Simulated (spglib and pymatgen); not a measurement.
```
CELL_PARAMETERS angstrom
      0.00000     5.20505     5.20505
      5.20505     0.00000     5.20505
      5.20505     5.20505     0.00000
ATOMIC_POSITIONS crystal
  Nd 0.12500 0.62500 0.62500
  Nd 0.62500 0.62500 0.12500
  Nd 0.62500 0.12500 0.62500
  Nd 0.62500 0.62500 0.62500
  Ir 0.62500 0.12500 0.12500
  Ir 0.12500 0.12500 0.62500
  Ir 0.12500 0.62500 0.12500
  Ir 0.12500 0.12500 0.12500
  O  0.20729 0.20729 0.79271
  O  0.45729 0.45729 0.04271
  O  0.79271 0.79271 0.20729
  O  0.04271 0.04271 0.45729
  O  0.79271 0.20729 0.20729
  O  0.04271 0.45729 0.45729
  O  0.20729 0.79271 0.79271
  O  0.45729 0.04271 0.04271
  O  0.20729 0.79271 0.20729
  O  0.45729 0.04271 0.45729
  O  0.79271 0.20729 0.79271
  O  0.04271 0.45729 0.04271
  O  0.75000 0.75000 0.75000
  O  0.50000 0.50000 0.50000
```

Question: Give the reciprocal lattice vectors (with 2π) and the volume of the Brillouin zone.

Answer: rows in 1/Å:
```
-0.6036   0.6036   0.6036
 0.6036  -0.6036   0.6036
 0.6036   0.6036  -0.6036
```

Zone volume 0.8795 Å⁻³.

Question: Reduce the Γ-centred 8×8×8 Monkhorst–Pack mesh by symmetry and time reversal: how many points are left?

Answer: 29 of 512.

Question: Which high-symmetry points and path would a band plot use?

Answer: Several could match; the one computed here: the path of Hinuma et al. (seekpath, lattice type cF2): Γ–X, X–U, K–Γ, Γ–L, L–W, W–X.

```csv
point,k1,k2,k3
Γ,0.0000,0.0000,0.0000
X,0.5000,0.0000,0.5000
U,0.6250,0.2500,0.6250
K,0.3750,0.3750,0.7500
L,0.5000,0.5000,0.5000
W,0.5000,0.2500,0.7500
```

Coordinates from mp-1190299 of the Materials Project (computed, not measured). Worked out with spglib and pymatgen to 0.01 Å.
